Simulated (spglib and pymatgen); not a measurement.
Space group P2₁/m (No. 11); a = 7.1897 Å, b = 5.7931 Å, c = 8.1210 Å, α = 90.00°, β = 102.88°, γ = 90.00°

```
atom  site  symmetry       x       y       z
----  ----  --------  ------  ------  ------
Pb      2e         m  0.7674  0.2500  0.1547
Pb      2e         m  0.3962  0.2500  0.5840
Pb      2e         m  0.0793  0.7500  0.3743
S       2e         m  0.2947  0.2500  0.1418
O       4f         1  0.1783  0.0000  0.6206
O       2e         m  0.1797  0.2500  0.2750
O       2e         m  0.1651  0.2500  0.9749
O       4f         1  0.4201  0.0434  0.1644
```

List the spots of the zero-order Laue zone for the beam along [011].

one of each Friedel pair, out to 0.67 1/Å (kinematic intensities, thin crystal, no double diffraction; above 0.5 % of the strongest):

```csv
hkl,g (1/Å),d (Å),I (%)
1 -1 1,0.272,3.672,4.9
200,0.285,3.504,7.9
2 1 -1,0.333,3.000,100
2 -1 1,0.378,2.642,1.4
300,0.428,2.336,1.1
1 2 -2,0.433,2.311,23
3 1 -1,0.453,2.209,4.9
1 -2 2,0.468,2.135,2.4
2 2 -2,0.482,2.075,17
2 -2 2,0.545,1.836,49
3 2 -2,0.564,1.773,1.5
400,0.571,1.752,2.0
4 -1 1,0.635,1.574,36
1 3 -3,0.639,1.566,1.8
0 3 -3,0.642,1.558,11
4 2 -2,0.667,1.500,2.8
```

Coordinates from mp-22023 of the Materials Project (computed, not measured). By spglib and pymatgen, symprec 0.01 Å.
